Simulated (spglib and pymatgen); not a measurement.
Simulated powder pattern, Cu Kα, λ = 1.54184 Å (kinematic, ideal powder, no thermal factors, no anomalous dispersion; the 14 strongest lines at most, above 1 %, up to 2θ = 90°):

| 2θ (°) | I/Imax (%) |
|---|---|
| 27.68 | 20 |
| 29.66 | 28 |
| 33.71 | 100 |
| 34.61 | 38 |
| 35.31 | 96 |
| 36.04 | 28 |
| 41.10 | 18 |
| 41.13 | 40 |
| 42.34 | 16 |
| 45.55 | 35 |
| 47.68 | 34 |
| 55.85 | 15 |
| 61.99 | 29 |
| 64.76 | 20 |

Task: Which structure gives this pattern?
A) Y2Fe2Si2C, C2/m (No. 12), a = 10.5537 Å, b = 3.9218 Å, c = 6.7338 Å, α = γ = 90.00°, β = 129.44°
B) PrSiRu2C, Cmcm (No. 63), a = 3.9538 Å, b = 11.1659 Å, c = 7.2532 Å, α = β = γ = 90.00°
C) YSiRu2C, Cmcm (No. 63), a = 3.8144 Å, b = 11.1212 Å, c = 7.1648 Å, α = β = γ = 90.00°
D) ErSiRu2C, Cmcm (No. 63), a = 3.7772 Å, b = 11.1512 Å, c = 7.1424 Å, α = β = γ = 90.00°

Result: C, YSiRu2C, Cmcm (No. 63), a = 3.8144 Å, b = 11.1212 Å, c = 7.1648 Å, α = β = γ = 90.00°

Other candidates: ErSiRu2C, DFT-relaxed, Materials Project mp-1205505; PrSiRu2C, DFT-relaxed, Materials Project mp-1205551; Y2Fe2Si2C, DFT-relaxed, Materials Project mp-1025339.

The structure is the DFT-relaxed one (GGA, GGA+U or r2SCAN) of Materials Project entry mp-1205712. By spglib and pymatgen, symprec 0.01 Å.
